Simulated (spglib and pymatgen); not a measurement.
K2ReCl5O: one structure

This cell was written in a non-standard basis with a shifted origin.

```cif
data_Cl20K8O4Re4
_chemical_formula_sum 'Cl20 K8 O4 Re4'
_space_group_name_H-M_alt 'P 1'
_space_group_IT_number 1
_cell_length_a 6.96726
_cell_length_b 12.33975
_cell_length_c 16.94836
_cell_angle_alpha 119.734
_cell_angle_beta 90.000
_cell_angle_gamma 55.624
loop_
_space_group_symop_operation_xyz
  'x, y, z'
loop_
_atom_site_label
_atom_site_type_symbol
_atom_site_fract_x
_atom_site_fract_y
_atom_site_fract_z
_atom_site_occupancy
Cl1 Cl 0.49402 0.78693 0.54955 1
Cl2 Cl 0.82434 0.06517 0.32779 1
Cl3 Cl 0.33130 0.15517 0.68330 1
Cl4 Cl 0.02504 0.25591 0.54955 1
Cl5 Cl 0.32056 0.66591 0.69404 1
Cl6 Cl 0.70131 0.41469 0.94282 1
Cl7 Cl 0.74680 0.03415 0.82779 1
Cl8 Cl 0.88489 0.13252 0.66065 1
Cl9 Cl 0.82885 0.68856 0.71669 1
Cl10 Cl 0.96449 0.18856 0.21669 1
Cl11 Cl 0.52882 0.65517 0.18330 1
Cl12 Cl 0.51808 0.16591 0.19404 1
Cl13 Cl 0.10258 0.28693 0.04955 1
Cl14 Cl 0.02053 0.63252 0.16065 1
Cl15 Cl 0.20961 0.40639 0.43452 1
Cl16 Cl 0.63360 0.75591 0.04955 1
Cl17 Cl 0.35536 0.53415 0.32779 1
Cl18 Cl 0.63977 0.91469 0.44282 1
Cl19 Cl 0.21578 0.56517 0.82779 1
Cl20 Cl 0.14807 0.90639 0.93452 1
K1 K 0.38532 0.01962 0.29902 1
K2 K 0.74590 0.51962 0.79902 1
K3 K 0.46406 0.30146 0.57832 1
K4 K 0.60602 0.29892 0.07832 1
K5 K 0.88278 0.52216 0.29902 1
K6 K 0.96660 0.79892 0.57832 1
K7 K 0.24336 0.02216 0.79902 1
K8 K 0.10348 0.80146 0.07832 1
O1 O 0.70003 0.91122 0.93935 1
O2 O 0.20139 0.90986 0.43799 1
O3 O 0.14935 0.40986 0.93799 1
O4 O 0.64799 0.41122 0.43935 1
Re1 Re 0.94864 0.81276 0.84089 1
Re2 Re 0.90074 0.50832 0.03645 1
Re3 Re 0.25308 0.00832 0.53645 1
Re4 Re 0.59630 0.31276 0.34089 1
```

Task: Reduce this cell to its standard setting and name the space group.

Result: Orthorhombic, point group mmm, Pearson symbol oP36; the primitive cell holds 36 atoms. Sites, in one of the equivalent choices of origin:

Space group Pnma (No. 62); a = 13.547 Å, b = 10.185 Å, c = 6.967 Å, α = β = γ = 90.00°

```
atom  site  symmetry       x       y       z
----  ----  --------  ------  ------  ------
K       8d         1  0.3603  0.0013  0.1803
Re      4c       .m.  0.0978  0.2500  0.1762
Cl      8d         1  0.1109  0.0155  0.1957
Cl      4c       .m.  0.2220  0.2500  0.9322
Cl      4c       .m.  0.2446  0.2500  0.4012
Cl      4c       .m.  0.0042  0.2500  0.4692
O       4c       .m.  0.4993  0.2500  0.4740
```

The structure is the DFT-relaxed one (GGA, GGA+U or r2SCAN) of Materials Project entry mp-556347. By spglib and pymatgen, symprec 0.01 Å.
